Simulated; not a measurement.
Input file for GeH8N2Si, SMILES [GeH3][NH][SiH2]N, B3LYP-D3(BJ)/def2-SVP.

Input for the program:
```yaml
crystal:
  periodic: [false, false, false]
  atoms:
    - {symbol: Si, position_ang: [1.59069742, 0.33842357, -0.34040609]}
    - {symbol: N, position_ang: [2.84793792, 0.22835551, 0.83434656]}
    - {symbol: N, position_ang: [0.17730184, -0.15815386, 0.53385327]}
    - {symbol: Ge, position_ang: [-1.49049530, -0.18774615, -0.15659672]}
    - {symbol: H, position_ang: [2.00098075, -0.56946850, -1.41785823]}
    - {symbol: H, position_ang: [1.26759252, 1.66689589, -0.87711144]}
    - {symbol: H, position_ang: [2.69005397, 0.65132749, 1.73554634]}
    - {symbol: H, position_ang: [3.78393373, 0.43379082, 0.52800565]}
    - {symbol: H, position_ang: [0.36329476, -0.86132369, 1.23266184]}
    - {symbol: H, position_ang: [-2.41493997, -0.61829589, 0.93983049]}
    - {symbol: H, position_ang: [-1.63160566, -1.12225737, -1.32791145]}
    - {symbol: H, position_ang: [-1.80990244, 1.19786638, -0.61378202]}
basis:
  gaussian:
    orbitals: def2-SVP
hamiltonian:
  xc: b3lyp
  dispersion: d3bj
relax: {f_tol: 0.002, max_steps: 200}
```

It prints:

```
WARN dft: RAYON_NUM_THREADS=2 ignored (pool sized by the plan → 2); use --threads N
Functional definition: B3LYP
integrals: 0.08 GiB planned
1273 factors; integrals over basis functions are off by at most 4.3e-4 eV
mean field: 0.63 GiB planned
mean field evaluation 1: about -67486.0729 eV, gradient 7.7e1 eV
mean field evaluation 2: about -67464.2772 eV, gradient 1.2e2 eV
mean field evaluation 4: about -67497.2445 eV, gradient 7.2e0 eV
mean field evaluation 8: about -67497.3632 eV, gradient 2.5e-1 eV
mean field -67497.36323224 eV, -2480.4823474287 hartree, gradient 6.9e-5 eV, S^2 0.000000; 0 other end points of the search recorded, 0 dependent functions left out
the calculation of the forces begins
reference -67497.36353999 eV, -2480.4823587384 hartree; 34, 34 occupied and 84, 84 virtual orbitals, 1273 factors
relax step   1: F+E_penalty+E_count = -67497.82521137 eV  Δ(F+E_penalty+E_count) = +0.000e0 eV  max|allowed force component| = 8.363e-1 eV/Å  Δτ_max = 0.0000 Å  (25 SCF iters, accepted)
these checks for a lower state are left out or cut short: starts, cluster_reference, orbital_swaps, neighbouring_geometries, increment
integrals: 0.08 GiB planned
1273 factors; integrals over basis functions are off by at most 4.3e-4 eV
mean field: 0.62 GiB planned
mean field evaluation 16: about -67497.4053 eV, gradient 6.8e0 eV
[...]
mean field: 0.62 GiB planned
mean field -67497.59348392 eV, -2480.4908090220 hartree, gradient 4.7e-5 eV, S^2 0.000000; 0 other end points of the search recorded, 0 dependent functions left out
the calculation of the forces begins
reference -67497.59379342 eV, -2480.4908203959 hartree; 34, 34 occupied and 84, 84 virtual orbitals, 1273 factors
relax step  10: F+E_penalty+E_count = -67498.04288479 eV  Δ(F+E_penalty+E_count) = -3.310e-4 eV  max|allowed force component| = 1.668e-2 eV/Å  Δτ_max = 0.0209 Å  (24 SCF iters, accepted)
these checks for a lower state are left out or cut short: starts, cluster_reference, orbital_swaps, neighbouring_geometries, increment
integrals: 0.08 GiB planned
1273 factors; integrals over basis functions are off by at most 3.6e-4 eV
mean field: 0.62 GiB planned
mean field -67497.59350868 eV, -2480.4908099320 hartree, gradient 8.2e-6 eV, S^2 0.000000; 0 other end points of the search recorded, 0 dependent functions left out
the calculation of the forces begins
reference -67497.59381817 eV, -2480.4908213052 hartree; 34, 34 occupied and 84, 84 virtual orbitals, 1273 factors
relax step  11: F+E_penalty+E_count = -67498.04296729 eV  Δ(F+E_penalty+E_count) = -8.250e-5 eV  max|allowed force component| = 5.793e-3 eV/Å  Δτ_max = 0.0114 Å  (23 SCF iters, accepted)
these checks for a lower state are left out or cut short: starts, cluster_reference, orbital_swaps, neighbouring_geometries, increment
integrals: 0.08 GiB planned
1273 factors; integrals over basis functions are off by at most 3.6e-4 eV
mean field: 0.62 GiB planned
mean field -67497.59349816 eV, -2480.4908095454 hartree, gradient 4.6e-5 eV, S^2 0.000000; 0 other end points of the search recorded, 0 dependent functions left out
the calculation of the forces begins
reference -67497.59380762 eV, -2480.4908209176 hartree; 34, 34 occupied and 84, 84 virtual orbitals, 1273 factors
relax step  12: F+E_penalty+E_count = -67498.04301080 eV  Δ(F+E_penalty+E_count) = -4.351e-5 eV  max|allowed force component| = 2.069e-2 eV/Å  Δτ_max = 0.0164 Å  (25 SCF iters, accepted)
these checks for a lower state are left out or cut short: starts, cluster_reference, orbital_swaps, neighbouring_geometries, increment
integrals: 0.08 GiB planned
1273 factors; integrals over basis functions are off by at most 3.5e-4 eV
mean field: 0.62 GiB planned
mean field -67497.59337648 eV, -2480.4908050737 hartree, gradient 4.6e-5 eV, S^2 0.000000; 0 other end points of the search recorded, 0 dependent functions left out
the calculation of the forces begins
reference -67497.59368599 eV, -2480.4908164480 hartree; 34, 34 occupied and 84, 84 virtual orbitals, 1273 factors
relax step  13: F+E_penalty+E_count = -67498.04293660 eV  Δ(F+E_penalty+E_count) = +7.420e-5 eV  max|allowed force component| = 8.105e-2 eV/Å  Δτ_max = 0.0163 Å  (25 SCF iters, rejected (line search))
these checks for a lower state are left out or cut short: starts, cluster_reference, orbital_swaps, neighbouring_geometries, increment
integrals: 0.08 GiB planned
1273 factors; integrals over basis functions are off by at most 3.6e-4 eV
mean field: 0.62 GiB planned
mean field -67497.59350532 eV, -2480.4908098083 hartree, gradient 1.3e-5 eV, S^2 0.000000; 0 other end points of the search recorded, 0 dependent functions left out
the calculation of the forces begins
reference -67497.59381476 eV, -2480.4908211801 hartree; 34, 34 occupied and 84, 84 virtual orbitals, 1273 factors
relax step  14: F+E_penalty+E_count = -67498.04303329 eV  Δ(F+E_penalty+E_count) = -2.250e-5 eV  max|allowed force component| = 8.316e-3 eV/Å  Δτ_max = 0.0079 Å  (23 SCF iters, accepted)
these checks for a lower state are left out or cut short: starts, cluster_reference, orbital_swaps, neighbouring_geometries, increment
integrals: 0.08 GiB planned
1273 factors; integrals over basis functions are off by at most 3.5e-4 eV
mean field: 0.62 GiB planned
mean field evaluation 96: about -67497.5933 eV, gradient 2.7e-1 eV
mean field -67497.59349132 eV, -2480.4908092940 hartree, gradient 2.6e-5 eV, S^2 0.000000; 0 other end points of the search recorded, 0 dependent functions left out
the calculation of the forces begins
reference -67497.59380077 eV, -2480.4908206658 hartree; 34, 34 occupied and 84, 84 virtual orbitals, 1273 factors
relax step  15: F+E_penalty+E_count = -67498.04303526 eV  Δ(F+E_penalty+E_count) = -1.962e-6 eV  max|allowed force component| = 2.087e-2 eV/Å  Δτ_max = 0.0081 Å  (22 SCF iters, accepted)
these checks for a lower state are left out or cut short: starts, cluster_reference, orbital_swaps, neighbouring_geometries, increment
integrals: 0.08 GiB planned
1273 factors; integrals over basis functions are off by at most 3.5e-4 eV
mean field: 0.62 GiB planned
mean field -67497.59351176 eV, -2480.4908100449 hartree, gradient 3.0e-5 eV, S^2 0.000000; 0 other end points of the search recorded, 0 dependent functions left out
the calculation of the forces begins
reference -67497.59382119 eV, -2480.4908214165 hartree; 34, 34 occupied and 84, 84 virtual orbitals, 1273 factors
relax step  16: F+E_penalty+E_count = -67498.04304939 eV  Δ(F+E_penalty+E_count) = -1.413e-5 eV  max|allowed force component| = 9.170e-3 eV/Å  Δτ_max = 0.0027 Å  (19 SCF iters, accepted)
these checks for a lower state are left out or cut short: starts, cluster_reference, orbital_swaps, neighbouring_geometries, increment
integrals: 0.08 GiB planned
1273 factors; integrals over basis functions are off by at most 3.5e-4 eV
mean field: 0.62 GiB planned
mean field -67497.59355138 eV, -2480.4908115009 hartree, gradient 6.4e-5 eV, S^2 0.000000; 0 other end points of the search recorded, 0 dependent functions left out
the calculation of the forces begins
reference -67497.59386082 eV, -2480.4908228727 hartree; 34, 34 occupied and 84, 84 virtual orbitals, 1273 factors
relax step  17: F+E_penalty+E_count = -67498.04305625 eV  Δ(F+E_penalty+E_count) = -6.864e-6 eV  max|allowed force component| = 4.116e-3 eV/Å  Δτ_max = 0.0043 Å  (19 SCF iters, accepted)
these checks for a lower state are left out or cut short: starts, cluster_reference, orbital_swaps, neighbouring_geometries, increment
integrals: 0.08 GiB planned
1273 factors; integrals over basis functions are off by at most 3.5e-4 eV
mean field: 0.62 GiB planned
mean field -67497.59357153 eV, -2480.4908122414 hartree, gradient 1.1e-5 eV, S^2 0.000000; 0 other end points of the search recorded, 0 dependent functions left out
the calculation of the forces begins
reference -67497.59388097 eV, -2480.4908236132 hartree; 34, 34 occupied and 84, 84 virtual orbitals, 1273 factors
relax step  18: F+E_penalty+E_count = -67498.04306356 eV  Δ(F+E_penalty+E_count) = -7.310e-6 eV  max|allowed force component| = 3.087e-3 eV/Å  Δτ_max = 0.0062 Å  (22 SCF iters, accepted)
these checks for a lower state are left out or cut short: starts, cluster_reference, orbital_swaps, neighbouring_geometries, increment
integrals: 0.08 GiB planned
1273 factors; integrals over basis functions are off by at most 3.5e-4 eV
mean field: 0.62 GiB planned
mean field -67497.59358717 eV, -2480.4908128162 hartree, gradient 1.1e-5 eV, S^2 0.000000; 0 other end points of the search recorded, 0 dependent functions left out
the calculation of the forces begins
reference -67497.59389661 eV, -2480.4908241880 hartree; 34, 34 occupied and 84, 84 virtual orbitals, 1273 factors
relax step  19: F+E_penalty+E_count = -67498.04307004 eV  Δ(F+E_penalty+E_count) = -6.481e-6 eV  max|allowed force component| = 3.496e-3 eV/Å  Δτ_max = 0.0099 Å  (22 SCF iters, accepted)
these checks for a lower state are left out or cut short: starts, cluster_reference, orbital_swaps, neighbouring_geometries, increment
integrals: 0.08 GiB planned
1273 factors; integrals over basis functions are off by at most 3.5e-4 eV
mean field: 0.62 GiB planned
mean field -67497.59358984 eV, -2480.4908129143 hartree, gradient 7.6e-6 eV, S^2 0.000000; 0 other end points of the search recorded, 0 dependent functions left out
the calculation of the forces begins
reference -67497.59389928 eV, -2480.4908242861 hartree; 34, 34 occupied and 84, 84 virtual orbitals, 1273 factors
relax step  20: F+E_penalty+E_count = -67498.04307327 eV  Δ(F+E_penalty+E_count) = -3.226e-6 eV  max|allowed force component| = 3.049e-3 eV/Å  Δτ_max = 0.0062 Å  (22 SCF iters, accepted)
these checks for a lower state are left out or cut short: starts, cluster_reference, orbital_swaps, neighbouring_geometries, increment
integrals: 0.08 GiB planned
1273 factors; integrals over basis functions are off by at most 3.5e-4 eV
mean field: 0.62 GiB planned
mean field evaluation 128: about -67497.5934 eV, gradient 2.0e-1 eV
mean field -67497.59357839 eV, -2480.4908124936 hartree, gradient 1.0e-5 eV, S^2 0.000000; 0 other end points of the search recorded, 0 dependent functions left out
the calculation of the forces begins
reference -67497.59388782 eV, -2480.4908238651 hartree; 34, 34 occupied and 84, 84 virtual orbitals, 1273 factors
relax step  21: F+E_penalty+E_count = -67498.04307551 eV  Δ(F+E_penalty+E_count) = -2.242e-6 eV  max|allowed force component| = 1.948e-3 eV/Å  Δτ_max = 0.0064 Å  (22 SCF iters, accepted)
integrals: 0.08 GiB planned
1273 factors; integrals over basis functions are off by at most 3.5e-4 eV
mean field: 0.62 GiB planned
mean field -67497.59357839 eV, -2480.4908124936 hartree, gradient 1.0e-5 eV, S^2 0.000000; 1 other end points of the search recorded, 0 dependent functions left out
the calculation of the forces begins
reference -67497.59388782 eV, -2480.4908238651 hartree; 34, 34 occupied and 84, 84 virtual orbitals, 1273 factors
Total energy: -67498.04338495 eV, -2480.5073425797 hartree
Atom 0 at     1.662575     0.255485    -0.354400 Å, force    -0.000659    -0.000946     0.000805 eV/Å
Atom 1 at     2.791476     0.450786     0.941556 Å, force    -0.000256     0.000521    -0.001948 eV/Å
Atom 2 at     0.231695    -0.522608     0.244046 Å, force     0.000376     0.001496    -0.000817 eV/Å
Atom 3 at    -1.541331    -0.147383    -0.107092 Å, force     0.000662    -0.000168     0.001888 eV/Å
Atom 4 at     2.433248    -0.517419    -1.377455 Å, force     0.000022    -0.000071    -0.000104 eV/Å
Atom 5 at     1.149479     1.501310    -1.005938 Å, force     0.000148    -0.000134     0.000262 eV/Å
Atom 6 at     2.571259     1.014681     1.756623 Å, force    -0.000003    -0.000566    -0.000051 eV/Å
Atom 7 at     3.789365     0.434075     0.757723 Å, force     0.000129     0.000253     0.001132 eV/Å
Atom 8 at     0.384474    -1.365440     0.795075 Å, force    -0.000663     0.000147    -0.000348 eV/Å
Atom 9 at    -2.353729    -0.374526     1.187341 Å, force    -0.000340    -0.000645    -0.000837 eV/Å
Atom 10 at    -2.123512    -1.054320    -1.218450 Å, force     0.000452     0.001274     0.000882 eV/Å
Atom 11 at    -1.620149     1.324773    -0.548450 Å, force     0.000133    -0.001161    -0.000864 eV/Å
Dipole moment:     0.133727     0.012074     0.246470 e Å
```

The run converged.

Cost: roughly 120 core-seconds.
